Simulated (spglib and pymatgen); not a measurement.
```xyz
28
Lattice="13.3061 0.0000 0.0000 0.0000 7.7466 0.0000 0.0000 0.0000 6.2528" Properties=species:S:1:pos:R:3 pbc="T T T"
Tm     3.1219     5.8100     3.1498
Tm    10.1842     1.9367     3.1030
Tm     3.5312     1.9367     0.0234
Tm     9.7749     5.8100     6.2294
Tm     6.6531     3.8733     3.1264
Tm     0.0000     3.8733     0.0000
Tm     0.0000     0.0000     0.0000
Tm     6.6531     0.0000     3.1264
Zn     5.4272     5.8100     0.5503
Zn     7.8790     1.9367     5.7025
Zn     1.2259     1.9367     3.6767
Zn    12.0802     5.8100     2.5761
S     11.0676     3.9643     1.5212
S      2.2385     3.7823     4.7316
S      8.8915     3.7823     4.6476
S      4.4146     3.9643     1.6052
S      4.4146     7.6556     1.6052
S      8.8915     0.0910     4.6476
S      2.2385     0.0910     4.7316
S     11.0676     7.6556     1.5212
S      0.9413     5.8100     1.6013
S     12.3648     1.9367     4.6514
S      5.7118     1.9367     4.7277
S      7.5943     5.8100     1.5251
S     12.1088     5.8100     4.8530
S      1.1973     1.9367     1.3997
S      7.8503     1.9367     1.7266
S      5.4558     5.8100     4.5261
```

Problem. Reduce this cell to its standard setting and name the space group.

Solution. Orthorhombic, point group mmm, Pearson symbol oP28; the primitive cell holds 28 atoms. Sites, in one of the equivalent choices of origin:

Space group Pnma (No. 62); a = 13.306 Å, b = 7.747 Å, c = 6.253 Å, α = β = γ = 90.00°

| atom | site | symmetry | x | y | z |
|---|---|---|---|---|---|
| Tm | 4c | .m. | 0.2654 | 0.2500 | 0.0037 |
| Tm | 4a | -1 | 0.0000 | 0.0000 | 0.0000 |
| Zn | 4c | .m. | 0.0921 | 0.2500 | 0.5880 |
| S | 8d | 1 | 0.1682 | 0.0118 | 0.7567 |
| S | 4c | .m. | 0.0707 | 0.7500 | 0.2561 |
| S | 4c | .m. | 0.0900 | 0.2500 | 0.2239 |

The structure is the DFT-relaxed one (GGA, GGA+U or r2SCAN) of Materials Project entry mp-17043. By spglib and pymatgen, symprec 0.01 Å.
